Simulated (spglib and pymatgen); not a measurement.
## TlNiF3: one structure

The cell below is in an arbitrary setting: basis, origin, orientation and order of atoms are not standard.

```xyz
5
Lattice="0.0000 -4.0874 0.0000 4.0874 -4.0874 -4.0874 4.0874 -4.0874 0.0000" Properties=species:S:1:pos:R:3 pbc="T T T"
F      0.6205    -3.9165    -0.5535
F      2.6642    -5.9601    -0.5535
F      2.6642    -3.9165    -2.5971
Ni     2.6642    -3.9165    -0.5535
Tl     4.7079    -5.9601    -2.5971
```

Reduce this cell to its standard setting and name the space group.

Cubic, point group m-3m, Pearson symbol cP5, cubic perovskite structure; the primitive cell holds 5 atoms. Sites, in one of the equivalent choices of origin:

Space group Pm-3m (No. 221); a = b = c = 4.0874 Å, α = β = γ = 90.00°

| atom | site | symmetry | x | y | z |
|---|---|---|---|---|---|
| Tl | 1b | m-3m | 0.5000 | 0.5000 | 0.5000 |
| Ni | 1a | m-3m | 0.0000 | 0.0000 | 0.0000 |
| F | 3d | 4/mm.m | 0.0000 | 0.0000 | 0.5000 |

Coordinates from mp-998761 of the Materials Project (computed, not measured). Worked out with spglib and pymatgen to 0.01 Å.
